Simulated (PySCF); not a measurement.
C4H5ClSi. Atoms are numbered in the order given.

```xyz
11

C     -3.4729    -0.9365     1.0640
C     -2.6354    -1.4980     0.1751
C     -1.3323    -1.0087    -0.1178
C     -0.2089    -0.6044    -0.3843
Si     1.4608     0.0073    -0.7716
Cl     1.8845     1.6835     0.3851
H     -3.1907    -0.0447     1.6291
H     -4.4629    -1.3620     1.2437
H     -2.9486    -2.3931    -0.3762
H      2.4703    -1.0361    -0.4611
H      1.5407     0.3999    -2.2011
```

The structure is a stationary point at B3LYP-D3(BJ)/def2-SVP. This is a generated structure with no PubChem entry under its InChIKey; it may be hypothetical.

The numbers are results of B3LYP/pcSseg-1 run with PySCF, not measurements.

GIAO shieldings, no solvent; atoms listed in one row are averaged. δ = σ(ref) − σ: ¹³C against TMS (σ = 181.3 ppm); ²⁹Si against TMS (σ = 338.7 ppm); ³⁵Cl against HCl (σ = 933.3 ppm); ¹H against TMS (σ = 31.68 ppm), references at their B3LYP-D3(BJ)/def2-TZVP geometries, non-relativistic (without spin–orbit terms, shifts of atoms bonded to Cl or Br come out too high).

Computed chemical shifts:
| nucleus | atoms | count | δ (ppm) |
|---|---|---|---|
| ¹³C | C1 | 1 | 143.7 |
| ¹³C | C2 | 1 | 126.6 |
| ¹³C | C3 | 1 | 116.9 |
| ¹³C | C4 | 1 | 96.9 |
| ²⁹Si | Si5 | 1 | -43.6 |
| ³⁵Cl | Cl6 | 1 | -28.6 |
| ¹H | H7 | 1 | 6.42 |
| ¹H | H9 | 1 | 6.20 |
| ¹H | H8 | 1 | 6.19 |
| ¹H | H10, H11 | 2 | 5.44 |
